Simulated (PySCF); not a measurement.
Gas-phase reaction: 2 AlCl3.NH3 → 2 AlH + Cl2 + 4 HCl + N2

Computed with PySCF (xtb for GFN2) and rigid-rotor harmonic-oscillator thermochemistry at 1 bar. † marks an energy on the PBE0/def2-TZVP geometry and frequencies; other levels use their own. MP2 and CCSD(T) freeze the core. 6-31G* has spherical d functions here. All species are closed-shell singlets. B3LYP is the form with VWN-RPA correlation. Adducts (AlCl3.NH3) have no counterpoise correction, and HF, PBE, BLYP, B3LYP and PBE0 lack dispersion. MP2 isn't extrapolated to the basis-set limit; its ΔH°(298 K) is 1755.4 kJ in def2-SVP and 1761.5 kJ in def2-TZVPP. CCSD(T) isn't extrapolated to the basis-set limit. The harmonic model lacks anharmonicity and excited electronic states, which grow with temperature; levels with a mode under 35 cm⁻¹ are left out. Soft modes under 120 cm⁻¹ make the harmonic entropy rough for AlCl3.NH3.

| level | ΔE electronic, kJ | ΔH°(298 K), kJ | ΔS°(298 K), J/K | ΔG°(800 K), kJ |
|---|---|---|---|---|
| B3LYP/def2-TZVP† | 1714 | 1614 | 793 | 981 |
| CCSD(T)/def2-SVP† | 1759 | 1659 | 793 | 1026 |
| GFN2-xTB | 1981 | 1884 | 768 | 1273 |
| HF/6-31G* | 1791 | 1683 | 800 | 1043 |
| HF/def2-TZVP† | 1734 | 1634 | 793 | 1001 |
| MP2/def2-SVP† | 1855 | 1755 | 793 | 1122 |
| PBE/def2-SVP | 1820 | 1725 | 796 | 1090 |
| PBE0/def2-QZVP† | 1817 | 1717 | 793 | 1084 |
| r2SCAN/def2-TZVP† | 1894 | 1794 | 793 | 1161 |
| ωB97M-V/def2-TZVP† | 1807 | 1707 | 793 | 1074 |
ΔH° is lowest at B3LYP/def2-TZVP† and highest at GFN2-xTB. No reference value is set beside these.
